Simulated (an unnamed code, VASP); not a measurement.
# Al7B2N9 (random alloy of the wurtzite AlN-BN line, x = 0.2222) in two plane-wave programs, part 2 of 2

Wanted: the spread between two codes on one cell, functional and k mesh. Of the first pair: The structure shown is the start of the unnamed-code relaxation below; VASP solves that cell, so the two are compared at the walk's first step.

VASP 6.6.1 and the unnamed code.

So far: Set-up; the unnamed code: relaxation, PBE.

## (3) VASP: single point, PBE, start cell, pair 1

Level of this step: PBE; plane waves and PAW (Al, N, B) (VASP).

The same cell, functional and mesh now go to VASP, with its own data sets.

Lines of VASP's logs that name or quote its potential files are left out.

INCAR reads:

```
SYSTEM = Al7B2N9
PREC = Accurate
ENCUT = 520
EDIFF = 1E-06
NELM = 120
ISMEAR = 0
SIGMA = 0.01
LREAL = Auto
ALGO = Normal
GGA = PE
NBANDS = 200
LORBIT = 11
LWAVE = .FALSE.
LCHARG = .FALSE.
ISIF = 2
LASPH = .TRUE.
GGA_COMPAT = .FALSE.
EFERMI = MIDGAP
NCORE = 2
```

POSCAR reads:

```
Al7B2N9
1.0
    9.0103800000      0.0000000000      0.0000000000
   -4.5051900000      7.8032200000      0.0000000000
    0.0000000000      0.0000000000      9.6892400000
Al N B
28 36 8
Direct
    0.0028228312      0.9984339798      0.9989121954
    0.1140073322      0.2202680432      0.2506594944
    0.9987914596      0.9990234801      0.5023407409
    0.1119464555      0.2237153380      0.7477263439
    0.0011248914      0.3315810653      0.9997481743
    0.1090752485      0.5545403052      0.2485850283
    0.1116140426      0.5598842529      0.7501001111
    0.0010645720      0.6682497738      0.0006192436
    0.9999272556      0.6698773071      0.5010609707
    0.1155741870      0.8927852861      0.7545070614
    0.4459255397      0.2241766860      0.2495448559
    0.3339243895      0.0003075653      0.4986149584
    0.4473417367      0.2227029355      0.7492331700
    0.3326346959      0.3334520877      0.9987161016
    0.4461011600      0.5570777192      0.2477387287
    0.3327883553      0.3334264573      0.4971700567
    0.4435377787      0.5521951195      0.7499246587
    0.3322816718      0.6646743268      0.0026317854
    0.4484873979      0.8897608936      0.2475219935
    0.4462781275      0.8890047955      0.7496150369
    0.7739638236      0.2159749437      0.2521353584
    0.6662086186      0.9996898716      0.5000392188
    0.7779492920      0.2214598589      0.7510186557
    0.7775779077      0.5549760227      0.2527546020
    0.6642430954      0.3341441097      0.5010403293
    0.7793391382      0.5561678384      0.7505851852
    0.6723190620      0.6695056656      0.0013623360
    0.7809196190      0.8915678399      0.2491733098
    0.1098478643      0.2244458057      0.0546895319
    0.0013225145      0.0037548602      0.3051942154
    0.1084484913      0.2217802394      0.5576288749
    0.0036948833      0.0023067400      0.8104763635
    0.1086869308      0.5548735009      0.0605413841
    0.9972555175      0.3316066957      0.3094153927
    0.1125120775      0.5550657293      0.5576082335
    0.9988301633      0.3338237292      0.8137789961
    0.1088627318      0.8859547725      0.0587249361
    0.0024284978      0.6674039691      0.3112731236
    0.1110801021      0.8901453503      0.5592905119
    0.9950529693      0.6629699022      0.8084018974
    0.4395600709      0.2214342284      0.0611503069
    0.3331309218      0.0004741632      0.3102926545
    0.4454383148      0.2225363376      0.5617778071
    0.3324618358      0.0010892939      0.8095991017
    0.4454231772      0.5544121529      0.0619656444
    0.3346573816      0.3352334036      0.3074750961
    0.4462328692      0.5577184803      0.5576701578
    0.3311822630      0.3362073606      0.8102905904
    0.4464291417      0.8841350109      0.0619966065
    0.3350196769      0.6661993382      0.3081975470
    0.4437349302      0.8902222416      0.5570818764
    0.3342233012      0.6688905349      0.8109923998
    0.7794497738      0.2228182725      0.0608510059
    0.6720893770      0.0011277396      0.3092399404
    0.7746153216      0.2208959891      0.5573914982
    0.6675383055      0.0025245988      0.8098777613
    0.7830174110      0.5620372103      0.0589313507
    0.6668972183      0.3350796210      0.3087755077
    0.7805109588      0.5552707728      0.5581655527
    0.6679895763      0.3363098823      0.8102080246
    0.7749333658      0.8904272851      0.0603143281
    0.6677816846      0.6652253813      0.3134817591
    0.7743716976      0.8860188486      0.5634807271
    0.6637758351      0.6634953263      0.8112504180
    0.9978159863      0.3339262510      0.5034347379
    0.1114016163      0.8903888395      0.2517328500
    0.3348095599      0.0022554791      0.0006502058
    0.3313114034      0.6680831759      0.5016389314
    0.6680138735      0.0003460110      0.0001651316
    0.6690956532      0.3284669662      0.9986644979
    0.6614493876      0.6621497279      0.4965920960
    0.7753327735      0.8854549788      0.7522984259
```

KPOINTS reads:

```
Automatic mesh
0
Gamma
1 1 1
0 0 0
```

Potentials, in the order of the species: Al, N and B (PBE family, release 64).

Launch:

```bash
> mpirun -np 8 vasp_gam
```

Numbers of over 12 decimals in the logs are rounded to 6 here.

What it wrote:

```text
[banner, memory and clock lines left out]
running    8 mpi-ranks, on    1 nodes
[...]
LDA part: xc-table for (Slater+PW92), standard interpolation
 POSCAR, INCAR and KPOINTS ok, starting setup
[...]
entering main loop
       N       E                     dE             d eps       ncg     rms          rms(c)
DAV:   1     0.200811493722E+04    0.20081E+04   -0.15670E+05   400   0.140E+03
DAV:   2    -0.410440581353E+03   -0.24186E+04   -0.22705E+04   512   0.322E+02
DAV:   3    -0.605363958455E+03   -0.19492E+03   -0.19302E+03   496   0.952E+01
DAV:   4    -0.609164770673E+03   -0.38008E+01   -0.37862E+01   480   0.144E+01
[...]
DAV:  15    -0.527380913796E+03    0.25581E-05   -0.95309E-05   480   0.273E-02    0.156E-02
DAV:  16    -0.527380917573E+03   -0.37761E-05   -0.13182E-05   448   0.116E-02    0.990E-03
DAV:  17    -0.527380918277E+03   -0.70435E-06   -0.25813E-06   352   0.488E-03
   1 F= -.52738092E+03 E0= -.52738092E+03  d E =0.000000E+00
```

Parts of OUTCAR (step 3):

```text
 POSITION                                       TOTAL-FORCE (eV/Angst)
 -----------------------------------------------------------------------------------
     -4.47270      7.79100      9.67870        -1.404836      0.941934      0.356122
      0.03490      1.71880      2.42870        -0.688327      1.266602     -0.629405
      4.49870      7.79560      4.86730        -0.246112     -0.544392     -0.482437
      0.00080      1.74570      7.24490        -1.117863      0.195087      0.493784
     -1.48370      2.58740      9.68680        -0.793625      0.640390     -0.128651
     -1.51550      4.32720      2.40860         0.577452      0.228449      1.007112
     -1.51670      4.36890      7.26790         0.780553     -0.995145      0.297445
     -3.00100      5.21450      0.00600         0.790894     -0.974842     -0.432291
      5.99180      5.22720      4.85490         0.510425      0.217943     -0.524311
     -2.98080      6.96660      7.31060        -1.021238     -1.390410     -0.971785
      3.00800      1.74930      2.41790        -0.062549     -0.448325      0.158473
      3.00740      0.00240      4.83120        -0.861477     -0.417625     -0.059622
      3.02740      1.73780      7.25950        -0.908859      0.410188      1.264687
      1.49490      2.60200      9.67680        -0.180796      0.259000      0.048112
[...]
-----------------------------------------------------------------------------------
    total drift:                                0.004577      0.001583     -0.016711

  FREE ENERGIE OF THE ION-ELECTRON SYSTEM (eV)
  ---------------------------------------------------
  free  energy   TOTEN  =      -527.3809182769 eV

  energy  without entropy=     -527.3809182769  energy(sigma->0) =     -527.38091828
```

The run ends at a pressure of 8.05 GPa, with forces up to 5.4 eV/Å.

## (4) Side by side

Known differences besides the potentials themselves: fixed occupations in the unnamed code, narrow Gaussian smearing in VASP; the cutoff is 420 eV in the unnamed code and 520 eV in VASP (PREC = Accurate, projectors in real space). Total energies have different zeros and are not compared.

Forces on 9 of the 72 atoms, those with the largest forces and the largest differences (eV/Å; atoms numbered as in POSCAR):

```tsv
atom	unnamed code x, y, z	VASP x, y, z
N30	3.524, -2.886, 0.147	3.519, -2.891, 0.158
N35	2.777, -1.621, -1.747	2.765, -1.615, -1.738
N37	3.574, 2.574, 2.515	3.565, 2.573, 2.511
N41	3.789, -2.434, -2.808	3.781, -2.429, -2.801
N49	-0.184, 4.468, -3.008	-0.185, 4.460, -3.003
N53	-3.750, -1.925, -2.451	-3.740, -1.919, -2.443
N56	3.213, -2.368, 2.465	3.206, -2.364, 2.459
N61	-2.361, 2.068, -1.383	-2.346, 2.063, -1.383
N64	0.377, 3.894, -1.098	0.379, 3.887, -1.097
```

The forces differ by 5.0 meV/Å r.m.s., which is 0.3 % of the r.m.s. force of 1.435 eV/Å (both taken over all components).

## (5) the unnamed code: relaxation, PBE

This run makes the geometry at which the two programs are then compared. The cell compared in this pair holds 694.99 Å³, against 681.25 Å³ for the pair before.

The structure compared here is the end of the unnamed-code relaxation.

This is the run of step 2 again, met here at its other cell.

## (6) VASP: single point, PBE, relaxed cell, pair 2

The same cell, functional and mesh now go to VASP, with its own data sets.

INCAR: that of step 3 with these lines changed.

```diff
@@ -2,3 +2,3 @@
 PREC = Accurate
-ENCUT = 520
+ENCUT = 600
 EDIFF = 1E-06
```

POSCAR reads:

```
Al7B2N9
1.0
    9.1625280000      0.0889430000     -0.0822470000
   -4.5042370000      7.8372290000     -0.0110210000
   -0.0884440000     -0.0647470000      9.6258420000
Al N B
28 36 8
Direct
    0.9850300000      0.9969200000      0.0033300000
    0.1093000000      0.2153400000      0.2579600000
    0.9963700000      0.9944700000      0.5076000000
    0.1028500000      0.2212600000      0.7464800000
    0.0012000000      0.3367000000      0.0065700000
    0.1157000000      0.5612900000      0.2799500000
    0.1058300000      0.5492800000      0.7369900000
    0.9933700000      0.6574500000      0.0134300000
    0.9893200000      0.6647000000      0.5023900000
    0.1115600000      0.8885500000      0.7658300000
    0.4384400000      0.2100500000      0.2410800000
    0.3238100000      0.9877700000      0.4906900000
    0.4493500000      0.2250500000      0.7543300000
    0.3372100000      0.3316400000      0.9980400000
    0.4520000000      0.5582300000      0.2592700000
    0.3313200000      0.3404200000      0.4996500000
    0.4529200000      0.5687500000      0.7416400000
    0.3334400000      0.6723200000      0.9980800000
    0.4420700000      0.8960300000      0.2425300000
    0.4512200000      0.8831300000      0.7526800000
    0.7742700000      0.2201500000      0.2457800000
    0.6735300000      0.9985700000      0.5050900000
    0.7839600000      0.2208000000      0.7577300000
    0.7760500000      0.5542400000      0.2523200000
    0.6671500000      0.3347700000      0.5008700000
    0.7790700000      0.5634000000      0.7550700000
    0.6693200000      0.6735300000      0.9992900000
    0.7781300000      0.8917500000      0.2527300000
    0.1157500000      0.2223300000      0.0608000000
    0.0050300000      0.9857400000      0.3103700000
    0.0982200000      0.2344300000      0.5492200000
    0.9746000000      0.9879300000      0.8023200000
    0.1214200000      0.5602700000      0.0782200000
    0.9930900000      0.3268800000      0.3256900000
    0.0699700000      0.5177400000      0.5447900000
    0.0036000000      0.3371800000      0.8156300000
    0.0634000000      0.8676600000      0.0863400000
    0.0044800000      0.6880700000      0.3072700000
    0.1169400000      0.8883900000      0.5721200000
    0.0016300000      0.6642900000      0.8154400000
    0.4632100000      0.2102200000      0.0387700000
    0.3024300000      0.9828600000      0.2944100000
    0.4424600000      0.2158300000      0.5593300000
    0.3460800000      0.0041100000      0.8294600000
    0.4501100000      0.5607200000      0.0624400000
    0.3361100000      0.3316500000      0.3047100000
    0.4641600000      0.5867300000      0.5415100000
    0.3346000000      0.3385200000      0.7996400000
    0.4659300000      0.9187200000      0.0385400000
    0.3490000000      0.6779000000      0.3303000000
    0.4404700000      0.8673500000      0.5511800000
    0.3273500000      0.6622200000      0.8046600000
    0.7610100000      0.2127200000      0.0418200000
    0.6628700000      0.0006500000      0.3117500000
    0.7925400000      0.2270000000      0.5592200000
    0.6793800000      0.9888600000      0.8152100000
    0.7567400000      0.5188800000      0.0517100000
    0.6608400000      0.3287300000      0.3078100000
    0.7566800000      0.5670100000      0.5559200000
    0.6699900000      0.3353500000      0.8242000000
    0.7582300000      0.9082000000      0.0563300000
    0.6727700000      0.6731100000      0.3305600000
    0.7693100000      0.8673700000      0.5737300000
    0.6791100000      0.6937000000      0.8055600000
    0.9913800000      0.3320600000      0.4970800000
    0.0888300000      0.8785700000      0.2437300000
    0.4082600000      0.0362200000      0.9771400000
    0.3989300000      0.7011700000      0.4814800000
    0.6737700000      0.0063200000      0.9893100000
    0.6703300000      0.3266200000      0.9907200000
    0.6735200000      0.6747500000      0.5015300000
    0.7772100000      0.8820300000      0.7503400000
```

KPOINTS is that of step 3.

Launch:

```bash
> mpirun -np 8 vasp_gam
```

What it wrote:

```text
[... set-up lines as in an earlier step ...]
 entering main loop
       N       E                     dE             d eps       ncg     rms          rms(c)
DAV:   1     0.219993885419E+04    0.21999E+04   -0.17096E+05   400   0.158E+03
DAV:   2    -0.388446756729E+03   -0.25884E+04   -0.24005E+04   504   0.352E+02
DAV:   3    -0.612624176129E+03   -0.22418E+03   -0.22195E+03   488   0.115E+02
DAV:   4    -0.617293761559E+03   -0.46696E+01   -0.46486E+01   480   0.172E+01
[...]
DAV:  15    -0.540712484589E+03   -0.12107E-05   -0.36014E-05   512   0.171E-02    0.157E-02
DAV:  16    -0.540712484735E+03   -0.14579E-06   -0.31980E-05   464   0.140E-02    0.544E-03
DAV:  17    -0.540712484603E+03    0.13128E-06   -0.50835E-06   416   0.549E-03
   1 F= -.54071248E+03 E0= -.54071248E+03  d E =0.000000E+00
```

Parts of OUTCAR (step 6):

```text
 POSITION                                       TOTAL-FORCE (eV/Angst)
 -----------------------------------------------------------------------------------
      4.53471      7.90049     -0.05995         0.000800      0.002204     -0.007985
      0.00871      1.68069      2.47172         0.006355      0.005601      0.003878
      4.60505      7.84964      4.79317         0.006692     -0.003686      0.001635
     -0.12026      1.69488      7.17460         0.007486     -0.000836      0.001412
     -1.50616      2.63848      0.05943         0.002122      0.004797     -0.004691
     -1.49284      4.39112      2.67905         0.011263      0.010038     -0.009877
     -1.56960      4.26653      7.07939         0.006733      0.002167      0.019116
      6.13928      5.24007      0.04033         0.010659     -0.004319     -0.010815
      6.02627      5.26487      4.74723        -0.006648      0.009613     -0.005587
     -3.04780      6.92411      7.35279         0.006732      0.005198     -0.008246
      3.04978      1.66960      2.28222         0.002462      0.004150     -0.008295
     -1.52563      7.73841      4.68579         0.003011      0.004212      0.002597
      3.03679      1.75489      7.22162        -0.004264     -0.006347     -0.003372
      1.50764      2.56451      9.57559         0.002850      0.000027     -0.003363
[...]
-----------------------------------------------------------------------------------
    total drift:                                0.004840     -0.006977     -0.014206

  FREE ENERGIE OF THE ION-ELECTRON SYSTEM (eV)
  ---------------------------------------------------
  free  energy   TOTEN  =      -540.7124846034 eV

  energy  without entropy=     -540.7124846034  energy(sigma->0) =     -540.71248460
```

The run ends at a pressure of -0.31 GPa, with forces up to 0.036 eV/Å.

## (7) Comparison

What differs besides the data sets and the points named for the pairs above, as far as they apply: the cutoff is 420 eV in the unnamed code and 600 eV in VASP (PREC = Accurate, projectors in real space). Total energies have different zeros and are not compared.

The two programs side by side:

```tsv
quantity	unnamed code	VASP	difference
pressure (GPa)	0.02	-0.31	+0.33
gap on the k mesh (eV)	3.368	3.359	+0.009
```

The largest component of a force difference here is 33 meV/Å. A gap on the mesh is an upper bound, since the band edges may lie between its points.

## (8) What came out

```yaml
r_m_s_force_difference_single_point_pbe_start_cell_pair_1: 0.35 % of the r.m.s. force
difference_in_gap_on_the_k_mesh_single_point_pbe_relaxed_cell_pair_2: 0.0089 eV
r_m_s_force_difference_single_point_pbe_relaxed_cell_pair_2: 8.2 meV/Å
```

**Reading.** The r.m.s. force difference is 8.2 meV/Å (single point, PBE, relaxed cell, pair 2), within the 12 meV/Å picked in this series as the mark of a large difference. Such differences can come from data sets, numerical settings and the points named under the comparisons, not from the functional's error against experiment.

[Lines on the potential files, build, host, timing and source positions are cut from VASP's logs without a mark.]

[Logs are printed without paths, hosts, clocks, repeated set-up lines and the standing remarks that a program may print on its own settings, such as how far it seeks lower states.]

[Hosts, paths, dates, database ids (printed as entryN), source tags and the programs' standing remarks are cut or masked in the printed files.]

[VASP runs that did not converge can be left out without a line of their own.]
